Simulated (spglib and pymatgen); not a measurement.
Space group F-43m (No. 216); a = b = c = 17.900 Å, α = β = γ = 90.00°

| atom | site | symmetry | x | y | z |
|---|---|---|---|---|---|
| Na | 16e | .3m | 0.6703 | 0.6703 | 0.6703 |
| Na | 24g | 2.mm | 0.0104 | 0.2500 | 0.2500 |
| Na | 4b | -43m | 0.5000 | 0.5000 | 0.5000 |
| Ba | 24f | 2.mm | 0.0000 | 0.0000 | 0.2854 |
| Ba | 16e | .3m | 0.8976 | 0.8976 | 0.8976 |
| Ba | 16e | .3m | 0.1032 | 0.1032 | 0.1032 |
| Li | 16e | .3m | 0.3570 | 0.3570 | 0.3570 |
| Li | 4a | -43m | 0.0000 | 0.0000 | 0.0000 |
| N | 24f | 2.mm | 0.0000 | 0.0000 | 0.1455 |

Question: How many optical modes are there at Γ, of which symmetry, and which show in IR and Raman spectra?

Answer: Point group -43m, 36 atoms in the primitive cell, 108 modes. Γ = 7A1 + 7E + 10T1 + 19T2. Acoustic: T2. IR active: 18T2. Raman active: 7A1 + 7E + 18T2. Silent: 10T1. (Labels as in phonopy's character tables, standard setting.)

The structure is the DFT-relaxed one (GGA, GGA+U or r2SCAN) of Materials Project entry mp-645700. (spglib and pymatgen; tolerance 0.01 Å.)
